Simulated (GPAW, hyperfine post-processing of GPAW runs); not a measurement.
# Reading the 7Li spectrum of LiFeF4

Calculated values: DFT, revPBE+U, plane-wave PAW, GPAW setups, collinear spin, scalar-relativistic (GPAW), contact and point-dipole shifts scaled to 298 K with Θ = 0 K (a pure Curie law); spin-only moments, above the ordering temperature.

```cif
data_structure
_symmetry_space_group_name_H-M 'P 1'
_symmetry_Int_Tables_number 1
_cell_length_a 6.0719
_cell_length_b 4.5845
_cell_length_c 4.5845
_cell_angle_alpha 92.249
_cell_angle_beta 90.000
_cell_angle_gamma 90.000
_cell_volume 127.52
loop_
_atom_site_label
_atom_site_type_symbol
_atom_site_fract_x
_atom_site_fract_y
_atom_site_fract_z
_atom_site_occupancy
Fe1 Fe 0.00000 0.49617 0.50383 1
Fe2 Fe 0.50000 0.49617 0.50383 1
F3 F 0.25000 0.69220 0.30780 1
F4 F 0.75000 0.69220 0.30780 1
F5 F 0.00000 0.19759 0.20614 1
F6 F 0.50000 0.19759 0.20614 1
F7 F 0.25000 0.30013 0.69987 1
F8 F 0.75000 0.30013 0.69987 1
F9 F 0.00000 0.79386 0.80241 1
F10 F 0.50000 0.79386 0.80241 1
Li11 Li 0.25000 0.99695 0.00305 1
Li12 Li 0.75000 0.99695 0.00305 1
```

7Li MAS at 2.35 T (38.9 MHz), 20 kHz, 298 K; contact and dipolar shift alone, no orbital or quadrupolar part; lines under 1.5 % of the strongest are left out. NMR lines, with heights relative to the strongest:

```
position (ppm)  intensity
        -744.4        4.5
        -230.1         24
         284.2         39
         798.4        100
        1312.7         75
        1827.0         11
        2341.3        1.9
```

Q: Find the isotropic shifts among the lines and assign them to the Li sites.

Sidebands are spaced by 514 ppm (the spinning rate over the resonance of 38.9 MHz). An isotropic line need not be the tallest: it is the area-weighted centre of its own family of sidebands, and the one that stays put when the rate is changed. Isotropic shifts: 798 ppm for atom 11 and the 1 atom equivalent to it (8 Fe through links of 130° (8)), reduced anisotropy -1280 ppm.

Measured cost of this study's runs, whether or not they are used above (GPAW, LiFeF4, 12 atoms, k-mesh 3×4×4), all on 4 MPI ranks of Arm Neoverse V1, shared host:

| run | level | cutoff | runs | wall time |
| --- | --- | --- | --- | --- |
| SCF | revPBE+U, spin-polarised | 500 eV | 5 | 43 to 57 s each |
| relaxation | revPBE+U, spin-polarised | 500 eV | 1 | 1.9 min |
| SCF | LDA+U, spin-polarised | 500 eV | 1 | 42 s |
| SCF | revPBE+U, spin-polarised | 650 eV | 1 | 70 s |

[Logs are printed without paths, hosts, clocks, repeated set-up lines and the standing remarks that a program may print on its own settings, such as how far it seeks lower states.]

[Hosts, paths, dates, database ids (printed as entryN), source tags and the programs' standing remarks are cut or masked in the printed files.]
